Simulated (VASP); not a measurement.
# Lattice of ZrNi2 across functionals and dispersion corrections, part 3 of 3

Aim: relax ZrNi2 at several levels and hold each cell against experiment. The start is a cell from a database of measured crystal structures.

VASP 6.6.1, plane waves and PAW; the level of theory is named at each step.

Still holding for the runs below: The k-mesh is coarse for a metal.

So far. Step 4 (Relaxation with PBE): It ends at 14.11 Å³/atom, +2.4 % from the start, with 0.06 GPa left. The conventional cell has a = 6.971 Å. Step 5 (Relaxation with r2SCAN): It ends at 13.78 Å³/atom, under 0.05 % from the start, with -0.11 GPa left. The conventional cell has a = 6.915 Å.

### Step 6. Relaxation with PBEsol + D3(BJ)

This step: PBEsol with D3(BJ), spin-polarised from a ferromagnetic start; plane waves and PAW (Zr_sv, Ni) (VASP 6.6.1).

A dispersion term adds the long-range attraction that semilocal functionals lack. D3 with Becke-Johnson damping keeps a finite attraction at short range.

The input, INCAR:

```
SYSTEM = ZrNi2
PREC = Accurate
ENCUT = 520
EDIFF = 1E-06
NELM = 100
ISMEAR = -1
SIGMA = 0.05
LREAL = .FALSE.
ALGO = Normal
GGA = PS
IVDW = 12
NBANDS = 45
ISPIN = 2
MAGMOM = 0 0 1 1 1 1
LASPH = .TRUE.
LMAXMIX = 4
LORBIT = 11
LWAVE = .FALSE.
LCHARG = .FALSE.
KPAR = 2
IBRION = 2
NSW = 60
ISIF = 3
EDIFFG = -0.01
```

The input, POSCAR:

```
ZrNi2
1.0
    0.0000000000      3.4577500000      3.4577500000
    3.4577500000      0.0000000000      3.4577500000
    3.4577500000      3.4577500000      0.0000000000
Zr Ni
2 4
Direct
    0.0000000000      0.0000000000      0.0000000000
    0.2500000000      0.2500000000      0.2500000000
    0.6250000000      0.6250000000      0.6250000000
    0.1250000000      0.6250000000      0.6250000000
    0.6250000000      0.6250000000      0.1250000000
    0.6250000000      0.1250000000      0.6250000000
```

The input, KPOINTS:

```
Automatic mesh
0
Gamma
6 6 6
0 0 0
```

Potentials, in the order of the species: Zr_sv and Ni (PBE family, release 64).

Command:

```sh
> mpirun -np 2 vasp_std
```

Log:

```text
[banner, memory and clock lines left out]
running    2 mpi-ranks, on    1 nodes
[...]
[... a notice as in an earlier step ...]

 LDA part: xc-table for (Slater+PW92), standard interpolation
 POSCAR, INCAR and KPOINTS ok, starting setup
[...]
entering main loop
       N       E                     dE             d eps       ncg     rms          rms(c)
[... 17 cycles as in an earlier step ...]
   1 F= -.48410830E+02 E0= -.48386934E+02  d E =-.484108E+02  mag=    -0.0002
[...]
N       E                     dE             d eps       ncg     rms          rms(c)
DAV:   1    -0.613588158460E+02   -0.15996E+02   -0.19664E+02  3358   0.128E+02    0.479E+01
DAV:   2    -0.942213254386E+02   -0.32863E+02   -0.21224E+02  3598   0.215E+02    0.621E+01
DAV:   3    -0.474763877026E+02    0.46745E+02   -0.85182E+01  3568   0.936E+01    0.129E+01
DAV:   4    -0.449618093017E+02    0.25146E+01   -0.99218E+00  4254   0.281E+01    0.748E+00
[...]
DAV:  13    -0.449063597637E+02    0.30243E-06   -0.15640E-06  1862   0.114E-02
   2 F= -.48331584E+02 E0= -.48304656E+02  d E =0.792457E-01  mag=    -0.0000
 trial-energy change:    0.079246  1 .order    0.110684   -0.533025    0.754393
 step:   0.4503(harm=  0.4140)  dis= 0.00000  next Energy=   -48.533709 (dE=-0.123E+00)
[...]
N       E                     dE             d eps       ncg     rms          rms(c)
DAV:   1    -0.498752174999E+02   -0.49689E+01   -0.58963E+01  3296   0.772E+01    0.223E+01
DAV:   2    -0.678676933789E+02   -0.17992E+02   -0.74090E+01  3742   0.976E+01    0.442E+01
DAV:   3    -0.453292218764E+02    0.22538E+02   -0.25059E+01  3796   0.756E+01    0.577E+00
DAV:   4    -0.453758267463E+02   -0.46605E-01   -0.35738E+00  3494   0.112E+01    0.338E+00
[...]
DAV:   9    -0.453260852569E+02   -0.82647E-05   -0.30037E-05  4245   0.418E-02    0.170E-02
DAV:  10    -0.453260824422E+02    0.28147E-05   -0.10809E-05  3767   0.204E-02    0.809E-03
DAV:  11    -0.453260823962E+02    0.46094E-07   -0.97482E-07  1996   0.721E-03
   3 F= -.48536807E+02 E0= -.48511722E+02  d E =-.125977E+00  mag=     0.0000
[...]
reached required accuracy - stopping structural energy minimisation
```

It took 2 min on 2 MPI ranks of AMD EPYC 9R45, shared host; peak memory 0.56 GiB.

Parts of OUTCAR (step 6):

```text
 Edisp (eV)   -3.42522

 Edisp (eV)   -3.21072

  Total      -0.05942    -0.05942    -0.05942     0.00000     0.00000     0.00000
  in kB      -1.21219    -1.21219    -1.21219     0.00000     0.00000     0.00000
  external pressure =       -1.21 kB  Pullay stress =        0.00 kB

 POSITION                                       TOTAL-FORCE (eV/Angst)
 -----------------------------------------------------------------------------------
      0.00000     -0.00000      0.00000         0.000000      0.000000      0.000000
      1.69945      1.69945      1.69945        -0.000000     -0.000000     -0.000000
      4.24863      4.24863      4.24863        -0.000000      0.000000     -0.000000
      4.24863      2.54918      2.54918        -0.000000      0.000000     -0.000000
      2.54918      2.54918      4.24863        -0.000000      0.000000     -0.000000
      2.54918      4.24863      2.54918        -0.000000      0.000000     -0.000000
 -----------------------------------------------------------------------------------
    total drift:                                0.000000      0.000000      0.000000

  FREE ENERGIE OF THE ION-ELECTRON SYSTEM (eV)
  ---------------------------------------------------
  free  energy   TOTEN  =       -48.5368067382 eV

  energy  without entropy=      -48.4866372392  energy(sigma->0) =      -48.51172199

 magnetization (x)
# of ion       s       p       d       tot
------------------------------------------
    1        0.000   0.000   0.000   0.000
    2        0.000   0.000   0.000   0.000
    3        0.000  -0.000  -0.000  -0.000
    4        0.000  -0.000  -0.000  -0.000
    5        0.000  -0.000  -0.000  -0.000
    6        0.000  -0.000  -0.000  -0.000
--------------------------------------------------
tot          0.000  -0.000  -0.000  -0.000

[... 2 parts as in an earlier step ...]

[... 2 further parts left out ...]
[key lines of the parts left out:]
E-fermi :  10.9150
```

Dispersion corrections of this kind ignore metallic screening and tend to overbind metals.

It ends at 13.09 Å³/atom, -5.0 % from the start, with -0.12 GPa left. The conventional cell has a = 6.798 Å. Against plain PBEsol, the dispersion term moves a by -1.1 %.

### Step 7. The cells as a table

This step: relaxed cells at several levels; plane waves and PAW (VASP 6.6.1).

Derived from the runs above.

Lengths are those of the conventional cell; cost is the wall time of each run, as given at its step, times its ranks, without the set-up around it. Results by level, by row:

| level | volume (Å³/atom) | change from the start (%) | a (Å) | largest site moment (μB) | cost (core minutes) |
| --- | --- | --- | --- | --- | --- |
| PBEsol | 13.53 | -1.8 | 6.873 | 0 | 3.87 |
| LDA | 13.15 | -4.5 | 6.809 | 0 | 4.23 |
| PBE | 14.11 | 2.4 | 6.971 | 0 | 4.4 |
| r2SCAN | 13.78 | 0 | 6.915 | 0.001 | 6.17 |
| PBEsol + D3(BJ) | 13.09 | -5 | 6.798 | 0 | 4.1 |

### Step 8. Outcome

- volume, PBEsol: 13.53 Å³/atom
- volume, LDA: 13.15 Å³/atom
- volume, PBE: 14.11 Å³/atom
- volume, r2SCAN: 13.78 Å³/atom
- volume, PBEsol + D3(BJ): 13.09 Å³/atom

What this shows: For ZrNi2 the levels give volumes between 13.09 Å³/atom (PBEsol + D3(BJ)) and 14.11 Å³/atom (PBE), a spread of 7.8 %, while the cost of the finished runs spans a factor of 1.6. Against the volume of the start, a cell from experiment, r2SCAN comes nearest (under 0.05 %) and PBEsol + D3(BJ) lies farthest (-5.0 %); thermal expansion is in that cell alone. Within 2 % of it: PBEsol and r2SCAN. The costs hold the number of ionic steps as well as the price of the functional. All runs lost the moments they were started with, so they describe a non-magnetic state; an order that doesn't fit this cell would change the volume. Adding D3(BJ) to PBEsol changes the volume by -3.2 % (a by -1.1 %). Pairwise corrections of the D and TS kind ignore the screening in a metal, so they may overbind here. Within 0.02 Å all end in space group Fd-3m; the runs can't lower the symmetry of the start. The k-sampling is coarse for a metal, so the Fermi level, moments, pressures and the shape of the cell carry errors. Only the typed magnetic starts were tried, so the magnetic ground state may differ and with it the other results. Each is a single relaxation on the plane waves of the start cell, so larger changes of volume carry a basis-set error that was not tested here. Zero-point and thermal expansion are not included.

[Lines on the potential files, build, host, timing and source positions are cut from VASP's logs without a mark.]

[Logs are printed without paths, hosts, clocks, repeated set-up lines and the standing remarks that a program may print on its own settings, such as how far it seeks lower states.]

[Hosts, paths, dates, database ids (printed as entryN), source tags and the programs' standing remarks are cut or masked in the printed files.]

[A measured line is paired with the nearest computed mode of its activity, which favours agreement.]

[In band tables of VASP the shares of atoms and orbitals are scaled to a sum of 1 inside the atoms' spheres.]
